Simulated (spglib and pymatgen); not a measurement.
# Li$_{2}$Mg: one structure

An unreduced description of a crystal follows.

```
Li2Mg
1.0
   -0.75341    -2.98892     7.56092
   -1.40511     2.68069     9.10938
   -4.20505    -4.52530    14.79932
Li Mg
4 2
Direct
  0.96920   0.36750   0.17830
  0.46920   0.86750   0.90142
  0.46920   0.86750   0.23616
  0.96920   0.36750   0.84356
  0.96920   0.36750   0.50914
  0.46920   0.86750   0.57058
```

Problem. Reduce this cell to its standard setting and name the space group.

Solution. Orthorhombic, point group mmm, Pearson symbol oS12; the primitive cell holds 6 atoms. Sites, in one of the equivalent choices of origin:

Space group Cmcm (No. 63); a = 3.081 Å, b = 16.037 Å, c = 5.047 Å, α = β = γ = 90.00°

| atom | site | symmetry | x | y | z |
|---|---|---|---|---|---|
| Li | 4c | m2m | 0.0000 | 0.0537 | 0.7500 |
| Li | 4c | m2m | 0.0000 | 0.6116 | 0.2500 |
| Mg | 4c | m2m | 0.0000 | 0.2807 | 0.2500 |

Structure: Materials Project mp-977218, relaxed with DFT. By spglib and pymatgen, symprec 0.01 Å.
